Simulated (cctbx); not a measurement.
## Which space group?

Cell: a = 5.8570 Å, b = 5.8570 Å, c = 14.7450 Å, α = 90.00°, β = 90.00°, γ = 120.00°. Expected content of the cell: Cu6 Fe3 Mn9 O24.

Simulated single-crystal data (cctbx): Ag Kα, λ = 0.56087 Å, to d = 0.6 Å, 70 % of the full sphere, strongest reflection 5000 counts, noise from counting, a 3 % proportional error and a noise floor of 15 counts (s.d.); no absorption, some extinction.

Tests on the unmerged data give:

```text
5941 reflections to d = 0.601 A
centring   violations  <I/sigma> of those
    A        457 of  2988      1.8
    B        442 of  2990      1.7
    C        425 of  2936      1.7
    I        444 of  3017      1.7
    R          0 of  3949     -0.0
    F        662 of  4457      1.7
Laue class    unique    Rint  (classes that these axes allow; Friedel mates merged)
R -3 :H           471   0.073
R -3 m :H         291   0.077
space group    extra absences  I>4sigma  <I/sigma>
R 3 2 :H                0          0         -  acentric
R 3 m :H                0          0         -  acentric
R -3 m :H               0          0         -  centric
Wilson B = 0.82 A^2   <|E^2-1|> = 0.783 (0.968 centric, 0.736 acentric)   E^2>4: 1.4 %
shell (A)         n   <I/sigma>
 4.92 - 1.20     44     29.7
 1.20 - 0.95     41     21.4
 0.95 - 0.83     34     15.4
 0.83 - 0.76     35     11.6
 0.76 - 0.70     38     12.2
 0.70 - 0.66     32     11.5
 0.66 - 0.63     36     10.2
 0.63 - 0.60     31      6.4
```

**Question.** What are the lattice type, the Laue class and the likely space group?

The reflections that R centring forbids are absent (⟨I/σ⟩ near 0), so the lattice is R.

Rint stays low (0.073 to 0.077) up to R -3 m :H, the highest class in these axes. It includes Bijvoet differences, since Friedel mates are merged.

3 settings pass the absence test. No glide or screw absences show, which leaves R 3 2, R 3 m and R -3 m.

⟨|E²−1|⟩ = 0.783 leans to a non-centrosymmetric structure. The Wilson B of 0.82 Å² means U ≈ 0.0104 Å².

The true group is R3m (no. 160), Laue class -3m, non-centrosymmetric. The tables only narrow the choice to the tied entries; cell content, site symmetry and trial solutions must settle it.

This is a model crystal, built by substitution and not relaxed, with assumed displacement parameters.

Cost of the run (cctbx, space-group search, Mn3FeCu2O8): 0.34 s of wall time on 1 thread of Arm Neoverse N1, shared host.

[Logs are printed without paths, hosts, clocks, repeated set-up lines and the standing remarks that a program may print on its own settings, such as how far it seeks lower states.]
